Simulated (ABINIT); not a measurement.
Planning a run of ABINIT 10.8.3 on KI (Pm-3m). The input:

```
acell 3*1.0 Angstrom
rprim 
  4.291196660000 0.000000000000 0.000000000000
  0.000000000000 4.291196660000 0.000000000000
  0.000000000000 0.000000000000 4.291196660000
ntypat 2
znucl 19 53
natom 2
typat 1 2
xred 
  0.000000000000 0.000000000000 0.000000000000
  0.500000000000 0.500000000000 0.500000000000
pp_dirpath "pseudos"
pseudos "K.upf, I.upf"
ecut 32
iscf -2
irdden 1
kptopt 0
nkpt 50
kpt 
  0.00000000 0.00000000 0.00000000
  0.00000000 0.06250000 0.00000000
  0.00000000 0.12500000 0.00000000
  0.00000000 0.18750000 0.00000000
  0.00000000 0.25000000 0.00000000
  0.00000000 0.31250000 0.00000000
  0.00000000 0.37500000 0.00000000
  0.00000000 0.43750000 0.00000000
  0.00000000 0.50000000 0.00000000
  0.06250000 0.50000000 0.00000000
  0.12500000 0.50000000 0.00000000
  0.18750000 0.50000000 0.00000000
  0.25000000 0.50000000 0.00000000
  0.31250000 0.50000000 0.00000000
  0.37500000 0.50000000 0.00000000
  0.43750000 0.50000000 0.00000000
  0.50000000 0.50000000 0.00000000
  0.43750000 0.43750000 0.00000000
  0.37500000 0.37500000 0.00000000
  0.31250000 0.31250000 0.00000000
  0.25000000 0.25000000 0.00000000
  0.18750000 0.18750000 0.00000000
  0.12500000 0.12500000 0.00000000
  0.06250000 0.06250000 0.00000000
  0.00000000 0.00000000 0.00000000
  0.06250000 0.06250000 0.06250000
  0.12500000 0.12500000 0.12500000
  0.18750000 0.18750000 0.18750000
  0.25000000 0.25000000 0.25000000
  0.31250000 0.31250000 0.31250000
  0.37500000 0.37500000 0.37500000
  0.43750000 0.43750000 0.43750000
  0.50000000 0.50000000 0.50000000
  0.43750000 0.50000000 0.43750000
  0.37500000 0.50000000 0.37500000
  0.31250000 0.50000000 0.31250000
  0.25000000 0.50000000 0.25000000
  0.18750000 0.50000000 0.18750000
  0.12500000 0.50000000 0.12500000
  0.06250000 0.50000000 0.06250000
  0.00000000 0.50000000 0.00000000
  0.50000000 0.50000000 0.50000000
  0.50000000 0.50000000 0.43750000
  0.50000000 0.50000000 0.37500000
  0.50000000 0.50000000 0.31250000
  0.50000000 0.50000000 0.25000000
  0.50000000 0.50000000 0.18750000
  0.50000000 0.50000000 0.12500000
  0.50000000 0.50000000 0.06250000
  0.50000000 0.50000000 0.00000000
istwfk *1
nband 15
nbdbuf 2
tolwfr 1e-08
nstep 40
prtwf 0
prtvol 0
indata_prefix "in"
outdata_prefix "out"
tmpdata_prefix "tmp"
```

```sh
OMP_NUM_THREADS=1 mpirun -n 4 abinit run.abi > log
```

How long will it take on 4 MPI ranks of Arm Neoverse V2, shared host, and how much memory?

It took 19 s; on shared hardware allow 9.7 s to 39 s. Peak host memory was 0.31 GiB.

[Paths, hosts, dates, memory and timing lines, banners, echoed tables and standing remarks are left out of the program output.]

[Logs are printed without paths, hosts, clocks, repeated set-up lines and the standing remarks that a program may print on its own settings, such as how far it seeks lower states.]

[Runs of the session that timed out or met a known fault of the program may be left out.]

[Hosts, paths, dates, database ids (printed as entryN), source tags and the programs' standing remarks are cut or masked in the printed files.]

[G0W0 gaps are taken among the corrected bands and points alone; a level outside them can change the order at an edge.]

[Where the unnamed code stands beside ABINIT at settings called matched, ABINIT's density can come from a denser mesh and the files from another edition; pairs whose starting gaps differed by over 0.03 eV were left out, so agreement reads better than it is.]
